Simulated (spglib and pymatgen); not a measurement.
Simulated powder pattern, Fe Kα, λ = 1.93735 Å (kinematic, ideal powder, no thermal factors, no anomalous dispersion; the 14 strongest lines at most, above 1 %, up to 2θ = 90°):

```
2θ (°)  I/Imax (%)
------  ----------
29.10           33
30.46           40
35.33          100
36.76           64
38.79           35
40.88           79
41.50           79
45.67           57
46.20           28
47.30           54
48.71           75
56.37           57
61.37           27
76.58           27
```

Question: Which structure gives this pattern?
A) K4ZnP2, R-3m, hexagonal axes (No. 166), a = b = 5.6362 Å, c = 26.0891 Å, α = β = 90.00°, γ = 120.00°
B) Mg2ZnP2, P3m1 (No. 156), a = b = 4.0141 Å, c = 6.5439 Å, α = β = 90.00°, γ = 120.00°
C) Eu2Zn2P3, C2/m (No. 12), a = 15.4934 Å, b = 4.1021 Å, c = 11.4753 Å, α = γ = 90.00°, β = 126.56°
D) Eu2ZnP2, Cmc2₁ (No. 36), a = 4.1473 Å, b = 15.7867 Å, c = 7.2446 Å, α = β = γ = 90.00°

Answer: C, Eu2Zn2P3, C2/m (No. 12), a = 15.4934 Å, b = 4.1021 Å, c = 11.4753 Å, α = γ = 90.00°, β = 126.56°

Other candidates: Eu2ZnP2, DFT-relaxed, Materials Project mp-1078980; K4ZnP2, DFT-relaxed, Materials Project mp-11719; Mg2ZnP2, DFT-relaxed, Materials Project mp-1222129.

Coordinates from mp-1104145 of the Materials Project (computed, not measured). Worked out with spglib and pymatgen to 0.01 Å.
